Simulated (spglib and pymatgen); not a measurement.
An unreduced description of a crystal follows.

```
CELL_PARAMETERS angstrom
      0.00000     0.00000     5.12057
      5.41428     0.00000     0.00000
     -5.41428     7.35305     0.00000
ATOMIC_POSITIONS crystal
  Co 0.56820 0.41974 0.16683
  Co 0.06820 0.91974 0.16683
  Co 0.56820 0.91974 0.66683
  Co 0.06820 0.41974 0.66683
  Dy 0.54956 0.24017 0.41683
  Dy 0.08684 0.74017 0.41683
  Dy 0.04956 0.09931 0.91683
  Dy 0.58684 0.59931 0.91683
  O  0.37476 0.17143 0.61780
  O  0.47068 0.19557 0.91683
  O  0.26164 0.67143 0.61780
  O  0.16572 0.69557 0.91683
  O  0.76164 0.66805 0.71586
  O  0.66572 0.64391 0.41683
  O  0.37476 0.76949 0.21586
  O  0.76164 0.06999 0.11780
  O  0.87476 0.16805 0.71586
  O  0.26164 0.26949 0.21586
  O  0.97068 0.14391 0.41683
  O  0.87476 0.56999 0.11780
```

**Question.** What is the symmetry of this crystal? Give space group, standard cell and sites.

**Answer.** Orthorhombic, point group mmm, Pearson symbol oP20; the primitive cell holds 20 atoms. Sites, in one of the equivalent choices of origin:

Space group Pnma (No. 62); a = 5.414 Å, b = 7.353 Å, c = 5.121 Å, α = β = γ = 90.00°

| atom | site | symmetry | x | y | z |
|---|---|---|---|---|---|
| Dy | 4c | .m. | 0.0704 | 0.2500 | 0.9814 |
| Co | 4b | -1 | 0.0000 | 0.0000 | 0.5000 |
| O | 4c | .m. | 0.4742 | 0.2500 | 0.0975 |
| O | 8d | 1 | 0.1993 | 0.5490 | 0.1934 |

Coordinates from mp-22137 of the Materials Project (computed, not measured). (spglib and pymatgen; tolerance 0.01 Å.)
